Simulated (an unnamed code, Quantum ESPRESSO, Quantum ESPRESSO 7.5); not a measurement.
**Band edges of 1T-CaClBr, 1 layer under strain**

Wanted: deformation of the bands of 1T-CaClBr, 1 layer, driven from Python.

Program: Quantum ESPRESSO 7.5. Level of theory: plane-wave DFT, PBE, GBRV ultrasoft pseudopotentials (geometry by the unnamed code with PAW datasets; geometry under PBE). Results are calculated unless marked as measured.

## (1) The starting structure

The cell holds 3 atoms: 1 Br, 1 Ca and 1 Cl. Cell: a = 4.016 Å, b = 4.016 Å, c = 18.135 Å, α = 90.0°, β = 90.0°, γ = 120.0°. It derives from CaClBr. Vacuum lies along c.

This sheet is a model structure: its symmetry is held, and its stability is not tested here.

## (2) Relaxation with the unnamed code

The geometry comes first, from a plane-wave PAW code, so that the later runs on this slab share one structure.

Contents of input.yaml:

```yaml
crystal:
  lattice:
    - [4.016226, 0.0, 0.0]
    - [-2.008113, 3.4781537433, 0.0]
    - [0.0, 0.0, 18.1347903358]
  atoms:
    - { symbol: Br, position: [0.6666666667, 0.3333333333, 0.4135697111] }
    - { symbol: Ca, position: [0.0, 0.0, 0.5088719605] }
    - { symbol: Cl, position: [0.3333333333, 0.6666666667, 0.5864302889] }
kpoints:
  mp_grid: { grid: [12, 12, 1] }
hamiltonian:
  xc: pbe
scf:
  occupations: { method: fermi_dirac, width: 0.05 }
  convergence: { dr2_threshold: 1.0e-08 }
efield:
  axis: 3
  dipole_correction: true
  ramp_position: 0.97
  ramp_width: 0.04
relax:
  f_tol: 0.01
  cell: { fix: [c, alpha, beta] }
output:
  write_potential: true
  write_density: true
  volumetric_format: npy
```

Launch:

```bash
$ dft run input.yaml --threads 2 --pin off --max-ram 4096MiB --backend cpu --events-out ev --progress --plain --runs-dir out
```

Numbers of over 12 decimals in the logs are rounded to 6 here.

What it wrote:

```text
Warning: relax.cell: scf.convergence.dr2_threshold = 1e-8 eV is looser than the 3e-10 eV advised for a relaxation that steers and ends on the stress (1e-10 eV for each atom of the cell: 3). What an SCF threshold leaves in a stress goes as its square root, and in the free energy as the threshold itself, and one threshold admits the most on a small cell: [figures from the program's tests cut] Set scf.convergence.dr2_threshold to 3e-10 eV or tighter. The threshold is an SCF's pass mark: one that does not reach it within its budget of iterations ends unconverged, or closes short of it on a stop that the run arms, and scf.convergence.dr2_threshold's page says what that costs each kind of run
Engine: dft, aarch64-unknown-linux-gnu
Pseudopotentials: kind: paw
Pseudopotential: Br, paw, valence charge 7, recommended cutoff 420 eV (normal), Br.paw
Pseudopotential: Ca, paw, valence charge 10, recommended cutoff 420 eV (normal), Ca.paw
Pseudopotential: Cl, paw, valence charge 7, recommended cutoff 420 eV (normal), Cl.paw
Functional definition: PBE
  parameter kappa = 0.804
  parameter beta = 0.066725
  exchange = pbe_x(kappa = kappa, mu = beta*pi^2/3)
  correlation = pbe_c(beta = beta)
Crystal: 3 atoms, lattice volume = 253.326 Å³
Basis set: ecut = 420 eV, 4945 PW (Γ), exchange–correlation on 54×54×250 points (8 copies of the dense FFT grid, shifted against one another)
Bands: 16, of which v1, the nominal top of the filled ones, is band 12 counted from 1 (11 counted from 0)
Symmetry: 6 space group operations
Space group: P3m1 (ITA 156), of the structure as read, at distance tolerance 6.3e-5 Å
k-points: 19 of 144 (time reversal used)
Non-local potential: Br, projectors of the file, l = 0: 2, l = 1: 2, l = 2: 2
Non-local potential: Ca, projectors of the file, l = 0: 3, l = 1: 2, l = 2: 2
Non-local potential: Cl, projectors of the file, l = 0: 2, l = 1: 2, l = 2: 2
PAW form: soft (Blöchl's): semilocal exchange-correlation on the pseudo side does not see the compensation charge
PAW one-centre angular grid: Br, 110 points (default); XC on 64 Gauss nodes
PAW one-centre angular grid: Ca, 110 points (default); XC on 64 Gauss nodes
PAW one-centre angular grid: Cl, 110 points (default); XC on 64 Gauss nodes
Initial density: superposition of atomic densities (neutral atoms: chi_scale 0, normalization atom), corrected by the library's trained network
Initial wavefunctions: pseudopotential atomic-orbital guess
Functional: x = pbe(κ = 0.804, μ = 0.219515), c = pbe(β = 0.066725)
SCF iter   1: F=—  HF=-5686.166131 eV  |F-HF|=—  |Δ(HF+E_count)|=         —  Δρ=5.56e-4  dr2=5.02e-3  ethr=1.77e-3  p=0.044 e·Å  D=3.11e-2 V/Å  ΔV_dip=-0.56 eV  dr2_dipole=1.09e-4  V_vac-E_F(+/−)=4.63/5.20 eV  ⟨swp⟩=13.2  Hψ=2888  notcnv=0
efield: sawtooth ramp at fractional position 0.9700 (set: `efield.ramp_position`, or a place that a band, a saddle search or an elastic batch's reference lends), width 0.0400; the density the first Hamiltonian is built on has a dipole p = 0.044 e·Å; the dipole correction subtracts the counter field D = 3.11e-2 V/Å, which shifts the + side's vacuum level by -0.56 eV against the − side's; the planar-averaged density in the ramp window peaks in size at 8.5e-6 e/Å³
preconditioner: auto → Resta (q_TF=auto, 1.842 Å⁻¹)  ε∞=1.8  [insulator: Δε(μ)=4.708 eV  Ē_g=10.452 eV  σ=0.050 eV  W_gap=1.00  n_scr=28 (ndim 8)  ℏωp=9.3 eV  f_vac=0.641  D(μ)=0.00/eV (n_scr^D=0)  ε∞_Penn≈1.8  vacuum switching on, ρ_ref=7.9e-3 e/Å³]
SCF iter   2: F=—  HF=-5686.169238 eV  |F-HF|=—  |Δ(HF+E_count)|=   3.11e-3  Δρ=6.90e-4  dr2=4.13e-3  ethr=2.09e-5  p=0.047 e·Å  D=3.35e-2 V/Å  ΔV_dip=-0.61 eV  dr2_dipole=2.79e-4  V_vac-E_F(+/−)=4.70/5.31 eV  ⟨swp⟩=2.5  Hψ=726  notcnv=0
SCF iter   3: F=—  HF=-5686.168302 eV  |F-HF|=—  |Δ(HF+E_count)|=   9.36e-4  Δρ=3.36e-4  dr2=7.98e-4  ethr=1.72e-5  p=0.042 e·Å  D=3.04e-2 V/Å  ΔV_dip=-0.55 eV  dr2_dipole=3.24e-5  V_vac-E_F(+/−)=4.72/5.27 eV  ⟨swp⟩=2.0  Hψ=350  notcnv=0
SCF iter   4: F=—  HF=-5686.168235 eV  |F-HF|=—  |Δ(HF+E_count)|=   6.74e-5  Δρ=1.16e-4  dr2=8.73e-5  ethr=3.33e-6  p=0.040 e·Å  D=2.87e-2 V/Å  ΔV_dip=-0.52 eV  dr2_dipole=3.20e-6  V_vac-E_F(+/−)=4.74/5.26 eV  ⟨swp⟩=2.0  Hψ=422  notcnv=0
SCF iter   5: F=—  HF=-5686.168378 eV  |F-HF|=—  |Δ(HF+E_count)|=   1.43e-4  Δρ=1.18e-4  dr2=1.43e-4  ethr=3.64e-7  p=0.037 e·Å  D=2.67e-2 V/Å  ΔV_dip=-0.48 eV  dr2_dipole=5.48e-6  V_vac-E_F(+/−)=4.77/5.26 eV  ⟨swp⟩=2.0  Hψ=441  notcnv=0
SCF iter   6: F=—  HF=-5686.168353 eV  |F-HF|=—  |Δ(HF+E_count)|=   2.52e-5  Δρ=3.68e-5  dr2=1.44e-5  ethr=3.64e-7  p=0.038 e·Å  D=2.70e-2 V/Å  ΔV_dip=-0.49 eV  dr2_dipole=3.35e-7  V_vac-E_F(+/−)=4.78/5.27 eV  ⟨swp⟩=2.0  Hψ=410  notcnv=0
SCF iter   7: F=—  HF=-5686.168352 eV  |F-HF|=—  |Δ(HF+E_count)|=   6.02e-7  Δρ=8.88e-6  dr2=7.98e-7  ethr=6.01e-8  p=0.038 e·Å  D=2.71e-2 V/Å  ΔV_dip=-0.49 eV  dr2_dipole=2.22e-8  V_vac-E_F(+/−)=4.78/5.28 eV  ⟨swp⟩=2.2  Hψ=411  notcnv=0
SCF iter   8: F=—  HF=-5686.168322 eV  |F-HF|=—  |Δ(HF+E_count)|=   3.01e-5  Δρ=8.61e-7  dr2=2.47e-9  ethr=4.17e-11  p=0.038 e·Å  D=2.71e-2 V/Å  ΔV_dip=-0.49 eV  dr2_dipole=9.33e-11  V_vac-E_F(+/−)=4.78/5.28 eV  ⟨swp⟩=8.4  Hψ=2337  notcnv=0
SCF iter   9: F=-5686.168322 eV  HF=-5686.168322 eV  |F-HF|=2.27e-11  |Δ(HF+E_count)|=  3.88e-10  Δρ=1.98e-7  dr2=1.39e-10  ethr=1.03e-11  p=0.038 e·Å  D=2.71e-2 V/Å  ΔV_dip=-0.49 eV  dr2_dipole=4.11e-12  V_vac-E_F(+/−)=4.78/5.28 eV  ⟨swp⟩=6.0  Hψ=1903  notcnv=0
SCF 1 converged in 9 iterations: F = -5686.168322 eV  dr2 = 1.39e-10
  greatest PAW one-centre occupation: 0.995 electrons in one spin orbital (limit 2), on the Ca atom at site 1 (counted from 0), in its partial waves of l = 0
relax step   1: F+E_penalty+E_count = -5686.16832229 eV  Δ(F+E_penalty+E_count) = +0.000e0 eV  max|allowed force component| = 3.423e-1 eV/Å  Δτ_max = 0.0000 Å  P = +0.590 GPa  Ω = 253.326 Å³  fix = [c, alpha, beta]  reactions: c -0.001 GPa  (9 SCF iters, accepted)
Crystal: 3 atoms, lattice volume = 266.763 Å³
Basis set: ecut = 420 eV, 5137 PW (Γ), exchange–correlation on 54×54×250 points (8 copies of the dense FFT grid, shifted against one another)
Initial density: handed on by an earlier stage of this run
Initial wavefunctions: those handed on with the density
iter 1 solved again at ethr=5.88e-5 eV; its pass at ethr=3.10e-3 eV (dr2=1.41e-2 eV) is discarded
[...]
SCF iter   7: F=-5686.234395 eV  HF=-5686.234395 eV  |F-HF|=1.92e-9  |Δ(HF+E_count)|=   1.16e-8  Δρ=7.22e-7  dr2=9.34e-10  ethr=4.17e-11  p=0.023 e·Å  D=1.48e-2 V/Å  ΔV_dip=-0.27 eV  dr2_dipole=4.52e-13  V_vac-E_F(+/−)=4.91/5.18 eV  ⟨swp⟩=9.2  Hψ=1920  notcnv=0
SCF 3 converged in 7 iterations: F = -5686.234395 eV  dr2 = 9.34e-10
relax step   3: F+E_penalty+E_count = -5686.23439463 eV  Δ(F+E_penalty+E_count) = -1.233e-2 eV  max|allowed force component| = 6.162e-2 eV/Å  Δτ_max = 0.0479 Å  P = +0.103 GPa  Ω = 276.177 Å³  energy of the carried Pulay correction = -3.082e-4 eV  fix = [c, alpha, beta]  reactions: c +0.091 GPa  (7 SCF iters, accepted)
[...]
relax step   4: F+E_penalty+E_count = -5686.23488789 eV  Δ(F+E_penalty+E_count) = -4.933e-4 eV  max|allowed force component| = 4.179e-2 eV/Å  Δτ_max = 0.0158 Å  P = -0.058 GPa  Ω = 278.011 Å³  energy of the carried Pulay correction = -3.318e-4 eV  fix = [c, alpha, beta]  reactions: c -0.067 GPa  (6 SCF iters, accepted)
[...]
relax step   5: F+E_penalty+E_count = -5686.23527975 eV  Δ(F+E_penalty+E_count) = -3.919e-4 eV  max|allowed force component| = 8.722e-4 eV/Å  Δτ_max = 0.0090 Å  P = -0.001 GPa  Ω = 277.783 Å³  energy of the carried Pulay correction = -3.289e-4 eV  fix = [c, alpha, beta]  reactions: c -0.001 GPa  (6 SCF iters, accepted)
Basis set: ecut = 420 eV, 5371 PW (Γ), exchange–correlation on 60×60×250 points (8 copies of the dense FFT grid, shifted against one another)
Initial wavefunctions: pseudopotential atomic-orbital guess (no wavefunctions were taken with the density)
iter 1 solved again at ethr=1.29e-5 eV; its pass at ethr=3.10e-3 eV (dr2=3.09e-3 eV) is discarded
SCF iter   1: F=—  HF=-5686.235764 eV  |F-HF|=—  |Δ(HF+E_count)|=         —  Δρ=3.95e-5  dr2=5.27e-7  ethr=1.29e-5  p=0.024 e·Å  D=1.54e-2 V/Å  ΔV_dip=-0.28 eV  dr2_dipole=9.89e-11  V_vac-E_F(+/−)=4.91/5.19 eV  ⟨swp⟩=2.5  Hψ=3356  notcnv=0
efield: sawtooth ramp at fractional position 0.9700 (set: `efield.ramp_position`, or a place that a band, a saddle search or an elastic batch's reference lends), width 0.0400; the density the first Hamiltonian is built on has a dipole p = 0.024 e·Å; the dipole correction subtracts the counter field D = 1.54e-2 V/Å, which shifts the + side's vacuum level by -0.28 eV against the − side's; the planar-averaged density in the ramp window peaks in size at 2.5e-7 e/Å³
eigensolver tolerance schedule: the retry pair's looser diagonalisation over-reported the residual by 5863.10 of it (diagonalisation noise at an unbounded share of the residual, at the tolerance the schedule requests for it); recorded, not acted on — ethr = c·dr2/N_el stays at c = 1.0e-1
preconditioner: auto → Resta (q_TF=auto, 1.814 Å⁻¹)  ε∞=1.8  [insulator: Δε(μ)=5.208 eV  Ē_g=10.274 eV  σ=0.050 eV  W_gap=1.00  n_scr=28 (ndim 8)  ℏωp=8.9 eV  f_vac=0.651  D(μ)=0.00/eV (n_scr^D=0)  ε∞_Penn≈1.8  vacuum switching on, ρ_ref=7.7e-3 e/Å³]
SCF iter   2: F=—  HF=-5686.235592 eV  |F-HF|=—  |Δ(HF+E_count)|=   1.72e-4  Δρ=2.02e-5  dr2=1.39e-7  ethr=2.20e-9  p=0.024 e·Å  D=1.54e-2 V/Å  ΔV_dip=-0.28 eV  dr2_dipole=8.51e-11  V_vac-E_F(+/−)=4.91/5.19 eV  ⟨swp⟩=3.3  Hψ=770  notcnv=0
SCF iter   3: F=-5686.235609 eV  HF=-5686.235608 eV  |F-HF|=3.55e-7  |Δ(HF+E_count)|=   1.60e-5  Δρ=2.42e-6  dr2=9.62e-9  ethr=4.17e-11  p=0.024 e·Å  D=1.54e-2 V/Å  ΔV_dip=-0.28 eV  dr2_dipole=6.56e-11  V_vac-E_F(+/−)=4.91/5.19 eV  ⟨swp⟩=10.3  Hψ=2594  notcnv=0
SCF 6 converged in 3 iterations: F = -5686.235609 eV  dr2 = 9.62e-9
relax step   6: F+E_penalty+E_count = -5686.23560865 eV  Δ(F+E_penalty+E_count) = -3.289e-4 eV  max|allowed force component| = 8.514e-4 eV/Å  Δτ_max = 0.0000 Å  P = -0.000 GPa  Ω = 277.783 Å³  fix = [c, alpha, beta]  reactions: c -0.001 GPa  stress off target by 1.76e-4 GPa on what of the cell is left free  SCF on the basis re-selected at this cell (its energy is not comparable with the rows above)  (3 SCF iters)
basis re-selected at this cell: Δ(F+E_penalty+E_count) = -3.289e-4 eV, ΔP = +0.000 GPa vs the last step (what re-selecting the basis moved, of the pressure what is left beyond the Pulay correction that the steps carried, after the strain that the cell walked since its last selection, with what the two solves' SCF thresholds leave and, on support functions, any second-order correction that the steps lacked; it is no measure of the basis error at this ecutwfc). The dense FFT grid was sized anew with the basis: this SCF ran on 30×30×125 points, the steps before it on 27×27×125, so part of this shift can come from that change (see relax.cell in the input reference). [rest of the remark cut]
WARN: The output density's exchange-correlation potential varies sharply where the density is thin. Do not read a vacuum level from v_tot or v_xc, or from such a field of the output density. On a cell that repeats whose density bears no net charge and no dipole along the vacuum's axis use v_es (v_loc + v_h of the components); under efield.dipole_correction with no amplitude use v_es + v_field, which holds any externa [...]
SCF converged after 3 iterations
Free energy (F): -5686.235609 eV
Harris-Foulkes:  -5686.235608 eV  (|F-HF|=3.55e-7)
Internal energy: -5686.235609 eV  (E = F + TS)
E sigma→0 (E₀):  -5686.235609 eV
Fermi energy:    -1.935272 eV
Dipole field:    D = 0.015375 V/Å  (p = 0.023603 e·Å, saw-weighted, corrected)
Work function:   Φ+ = 4.9086 eV   Φ− = 5.1875 eV
Levels:          The Fermi level and band energies are counted from a zero that moves with the ramp; work functions are not
--- Per-component energies (eV) ---
  E_band       = -367.212264
  E_kinetic    = 572.584974
  E_local      = -7204.209682  (includes V_loc(G=0)·N_el)
  E_nonlocal   = 162.130799
  E_hartree    = 3286.587071
  E_xc         = -509.761603
  E_vxc        = -397.855277  (∫ρ·V_xc dr)
  E_paw        = -3764.239817  (= ΣΔE_a)
  E_vpaw       = -72.947424  (= ΣTr[D̂ρ^β])
  E_aug_tail   = 0.000084  (compensation charges beyond the density's cutoff)
  E_efield     = 0.000181  (sawtooth field / dipole correction)
  E_vefield    = -0.090180  (∫n·V_field dr)
  E_ewald      = 1770.672385
  E_smearing   = -0.000000  (= −TS)
  E_closure    = -0.000000  (closes the sum)
  Σ components = -5686.235609   (vs F -5686.235609, Δ=0.00e0)
--- Forces (eV/Å), atoms counted from 1 ---
  atom   1  Br     0.00000000     0.00000000     0.00027249
  atom   2  Ca    -0.00000000    -0.00000000     0.00058040
  atom   3  Cl     0.00000000    -0.00000000    -0.00085070
  max |Σ_I F_I| component: 2.19e-6 eV/Å
--- Stress (GPa, compression-positive) ---
       -0.000176       0.000000      -0.000000
        0.000000      -0.000176       0.000000
       -0.000000       0.000000      -0.000922
  P = ⅓ Tr σ = -0.0004 GPa (-0.004 kbar)
--- Band table (eV; the first three rows and the last of 19) ---
  k-point 0: bands = [... 8 lower, -5.8105, -4.8181, -4.5455, -4.5455, 0.9070, 1.3252, 1.3252, 1.8231]
  k-point 1: bands = [... 8 lower, -5.8098, -4.8166, -4.6358, -4.5752, 1.0626, 1.2818, 1.3960, 1.8491]
  k-point 2: bands = [... 8 lower, -5.8085, -5.0051, -4.6856, -4.6530, 1.0679, 1.5616, 1.5872, 1.9084]
  k-point 18: bands = [... 8 lower, -6.0020, -5.3143, -5.2678, -4.9661, 1.5705, 1.6296, 1.9071, 2.7464]
--- Relaxed structure (5 steps of the walk, 5 accepted, 1 SCFs on fresh bases) ---
  F+E_penalty+E_count = -5686.23560865 eV   max|allowed force component| = 8.514e-4 eV/Å   (the final SCF, on the basis selected at the relaxed cell)
  cell:  # Å, volume = 277.7834 Å³
    - [4.205635, 0.0, 0]
    - [-2.102817, 3.642187, 0]
    - [0, 0, 18.1347903358]
  atoms:
    - { symbol: Br, position: [0.666667, 0.333333, 0.419011] }
    - { symbol: Ca, position: [-1.28167305503507e-19, -2.5633461100701475e-19, 0.507543] }
    - { symbol: Cl, position: [0.333333, 0.666667, 0.582317] }
```

Wall time 18 s (2 threads of Arm Neoverse V2, shared host); peak memory 0.47 GiB.

Step by step:

```csv
step,energy less that of the first step (eV),largest force component (eV/Å),pressure (GPa),volume (Å³)
1,0.0000,0.3423,0.59,253.33
2,-0.0537,0.1648,0.27,266.76
3,-0.0661,0.0616,0.10,276.18
4,-0.0666,0.0418,-0.06,278.01
5,-0.0670,0.0009,0.00,277.78
6*,-0.0673,0.0009,0.00,277.78
```

Relaxation steps marked * repeat the geometry before them on a plane-wave basis chosen anew for their cell, so energy and pressure can jump there.

Forces are held to the 6 operations that the run works with; a distortion that breaks them can't arise in this run.

```csv
cell as run,before,after,change
a (Å),4.016,4.206,+4.7 %
b (Å),4.016,4.206,+4.7 %
```

The atoms that moved most (Å, along periodic axes as changes of fractional coordinates times the final cell, across vacuum about the mean position):

```csv
atom,dx,dy,dz,length
Br1,0.000,0.000,0.099,0.099
Cl3,0.000,0.000,-0.075,0.075
Ca2,0.000,0.000,-0.024,0.024
```

The relaxed structure:

```xyz
3
Lattice="4.2056 0.0000 0.0000 -2.1028 3.6422 0.0000 0.0000 0.0000 18.1348" Properties=species:S:1:pos:R:3
Br    2.1028    1.2141    7.5987
Ca    0.0000    0.0000    9.2042
Cl    0.0000    2.4281   10.5602
```

Numbers from this step:

| Quantity | Value |
| --- | --- |
| free energy | -5686.2356 eV |
| Fermi energy | -1.935 eV |
| gap by band count | 5.208 eV |
| symmetry operations | 6 |
| dipole along the normal | 0.02360 e·Å |
| vacuum level at the upper face over a Fermi level inside the gap | 4.909 eV |
| vacuum level at the lower face over a Fermi level inside the gap | 5.187 eV |

(Part 1 of 2 ends here.)

[Logs are printed without paths, hosts, clocks, repeated set-up lines and the standing remarks that a program may print on its own settings, such as how far it seeks lower states.]

[Hosts, paths, dates, database ids (printed as entryN), source tags and the programs' standing remarks are cut or masked in the printed files.]

[Maps of the electrostatic potential energy from the unnamed code leave out the sawtooth potential of an applied field or a dipole correction, so their vacuum need not be flat; planar profiles and work functions include it.]
